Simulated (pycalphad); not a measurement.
CALPHAD calculation (pycalphad, COST 507 light-alloy database (1999)), 1 atm. The database dates from 1999; later assessments differ in places, in temperatures and in the compounds included.

Molar enthalpy of Al-1.83Sn-2.81Zn (at.%) in equilibrium (SER reference):

| T (K) | H (kJ/mol) | phases |
|---|---|---|
| 1100 | 34.62 | LIQUID |
| 1060 | 33.36 | LIQUID |
| 1020 | 32.09 | LIQUID |
| 980 | 30.82 | LIQUID |
| 940 | 29.56 | LIQUID |
| 900 | 23.23 | LIQUID + FCC_A1 |
| 860 | 17.71 | FCC_A1 + LIQUID |
| 820 | 15.42 | FCC_A1 + LIQUID |
| 780 | 13.98 | FCC_A1 + LIQUID |
| 740 | 12.69 | FCC_A1 + LIQUID |
| 700 | 11.46 | FCC_A1 + LIQUID |
| 660 | 10.26 | FCC_A1 + LIQUID |
| 620 | 9.09 | FCC_A1 + LIQUID |
| 580 | 7.95 | FCC_A1 + LIQUID |
| 540 | 6.83 | FCC_A1 + LIQUID |
| 500 | 5.73 | FCC_A1 + LIQUID |
| 460 | 4.52 | FCC_A1 + BCT_A5 |
| 420 | 3.46 | FCC_A1 + BCT_A5 |
| 380 | 2.31 | FCC_A1 + BCT_A5 + HCP_ZN |

Cooling from 940 K to 460 K, across the freezing range, releases 25.0 kJ/mol, or 842 J/g. The slope is 32 J/(mol K) in the liquid and 26 J/(mol K) just below the solidus, where it includes any heat of precipitation. Liquidus 912 K, solidus 484 K. Changes were sought between steps of 40 K, so a narrower field can be missed.

FCC_A1 is fcc; HCP_ZN is hcp (Zn); BCT_A5 is bct (Sn).
